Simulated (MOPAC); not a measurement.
MOPAC input (PM6):

```
PM6 1SCF GEO-OK AUX(PRECISION=9) THREADS=1
H4Si2

Si   -1.06488950 1   -0.03008857 1    0.17411928 1
Si    1.06488950 1    0.03008857 1   -0.17411928 1
H    -1.88454236 1    1.15411193 1   -0.15952218 1
H    -1.79365722 1   -1.30036191 1   -0.02782494 1
H     1.88454236 1   -1.15411193 1    0.15952218 1
H     1.79365722 1    1.30036191 1    0.02782494 1
```

Output:

```
 *******************************************************************************
 **                                                                           **
 **                              MOPAC v23.2.5                                **
 **                                                                           **
 *******************************************************************************
 ** MOPAC's Digital Object Identifier: https://doi.org/10.5281/zenodo.6511958 **
 **                                                                           **
 ** Please cite the open-source release paper for use of this MOPAC version:  **
 ** J. E. Moussa and J. J. P. Stewart (2026)                                  **
 ** MOPAC: An open-source semiempirical molecular orbital program             **
 ** J. Open Source Softw., 11(119), 8025, https://doi.org/10.21105/joss.08025 **
 *******************************************************************************

                              PM6 CALCULATION RESULTS

 *******************************************************************************
 *  PM6        - The PM6 Hamiltonian to be used
 *  GEO-OK     - OVERRIDE INTERATOMIC DISTANCE AND OTHER SAFETY CHECKS
 *  1SCF       - DO 1 SCF AND THEN STOP
 *  AUX        - OUTPUT AUXILIARY INFORMATION
 *******************************************************************************
PM6 1SCF GEO-OK AUX(PRECISION=9) THREADS=1
 H4Si2

   ATOM   CHEMICAL          X               Y               Z
  NUMBER   SYMBOL      (ANGSTROMS)     (ANGSTROMS)     (ANGSTROMS)

     1      Si         -1.06488950  *  -0.03008857  *   0.17411928  *
     2      Si          1.06488950  *   0.03008857  *  -0.17411928  *
     3       H         -1.88454236  *   1.15411193  *  -0.15952218  *
     4       H         -1.79365722  *  -1.30036191  *  -0.02782494  *
     5       H          1.88454236  *  -1.15411193  *   0.15952218  *
     6       H          1.79365722  *   1.30036191  *   0.02782494  *

          CARTESIAN COORDINATES

    NO.       ATOM           X           Y           Z

     1        Si         -1.0649     -0.0301      0.1741
     2        Si          1.0649      0.0301     -0.1741
     3         H         -1.8845      1.1541     -0.1595
     4         H         -1.7937     -1.3004     -0.0278
     5         H          1.8845     -1.1541      0.1595
     6         H          1.7937      1.3004      0.0278

 General Reference for PM6:
 "Optimization of Parameters for Semiempirical Methods V: Modification of NDDO Approximations
 and Application to 70 Elements", J. J. P. Stewart, J. Mol. Mod., 13, 1173-1213 (2007)
 URL: https://link.springer.com/article/10.1007/s00894-007-0233-4

           Empirical Formula: H4 Si2  =     6 atoms

      MOLECULAR POINT GROUP   :   C2h

      RHF CALCULATION, NO. OF DOUBLY OCCUPIED LEVELS = 6

 -------------------------------------------------------------------------------
 PM6 1SCF GEO-OK AUX(PRECISION=9) THREADS=1
 H4Si2

     1SCF WAS SPECIFIED, SO BFGS WAS NOT USED
     SCF FIELD WAS ACHIEVED

                              PM6 CALCULATION
                                                       MOPAC v23.2.5 Linux

          FINAL HEAT OF FORMATION =         64.47588 KCAL/MOL =     269.76708 KJ/MOL

          COSMO AREA              =        113.35 SQUARE ANGSTROMS
          COSMO VOLUME            =        104.90 CUBIC ANGSTROMS

          IONIZATION POTENTIAL    =          7.308414 EV
          HOMO LUMO ENERGIES (EV) =         -7.308 -1.536
          NO. OF FILLED LEVELS    =          6
          MOLECULAR WEIGHT        =         60.2026         POINT GROUP:  C2h

          MOLECULAR DIMENSIONS (Angstroms)

            Atom       Atom       Distance
            H     5    H     3     4.43122
            H     6    H     4     4.09191
           Si     2   Si     1     0.45673

          SCF CALCULATIONS        =          1

   ATOM   CHEMICAL          X               Y               Z
  NUMBER   SYMBOL      (ANGSTROMS)     (ANGSTROMS)     (ANGSTROMS)

     1      Si         -1.06488950  *  -0.03008857  *   0.17411928  *
     2      Si          1.06488950  *   0.03008857  *  -0.17411928  *
     3       H         -1.88454236  *   1.15411193  *  -0.15952218  *
     4       H         -1.79365722  *  -1.30036191  *  -0.02782494  *
     5       H          1.88454236  *  -1.15411193  *   0.15952218  *
     6       H          1.79365722  *   1.30036191  *   0.02782494  *

                             CARTESIAN COORDINATES

   1   Si       -1.064889500    -0.030088570     0.174119280
   2   Si        1.064889500     0.030088570    -0.174119280
   3    H       -1.884542360     1.154111930    -0.159522180
   4    H       -1.793657220    -1.300361910    -0.027824940
   5    H        1.884542360    -1.154111930     0.159522180
   6    H        1.793657220     1.300361910     0.027824940

           Empirical Formula: H4 Si2  =     6 atoms

      MOLECULAR POINT GROUP   :   C2h

                  EIGENVALUES
 -20.24694 -17.38511 -12.70253 -11.71939 -10.05659  -7.30841  -1.53556  -0.72347
  -0.25883   0.52255   0.85640   1.26627   1.27456   1.58334   2.04342   2.37825
   2.86415   3.23744   3.91234   3.94577   4.43652   4.53800

              NET ATOMIC CHARGES AND DIPOLE CONTRIBUTIONS

  ATOM NO.   TYPE          CHARGE      No. of ELECS.   s-Pop       p-Pop       d-Pop
    1         Si          -0.024514        4.0245     1.34069     2.43146     0.25237
    2         Si          -0.024514        4.0245     1.34069     2.43146     0.25237
    3          H           0.012257        0.9877     0.98774
    4          H           0.012257        0.9877     0.98774
    5          H           0.012257        0.9877     0.98774
    6          H           0.012257        0.9877     0.98774
 DIPOLE           X         Y         Z       TOTAL
 POINT-CHG.     0.000     0.000    -0.000     0.000
 HYBRID        -0.000    -0.000    -0.000     0.000
 SUM            0.000     0.000    -0.000     0.000

          ATOMIC ORBITAL ELECTRON POPULATIONS

     Atom    s        px        py        pz      x^2-y^2     xz        z^2       yz        xy
    1 Si   1.34069   0.76949   0.78968   0.87229   0.05507   0.04954   0.02075   0.01262   0.11438
    2 Si   1.34069   0.76949   0.78968   0.87229   0.05507   0.04954   0.02075   0.01262   0.11438
    3  H   0.98774
    4  H   0.98774
    5  H   0.98774
    6  H   0.98774

 **********************
 *                    *
 * JOB ENDED NORMALLY *
 *                    *
 **********************

 == MOPAC DONE ==
```

The geometry given is a B3LYP-D3(BJ)/def2-TZVP minimum.
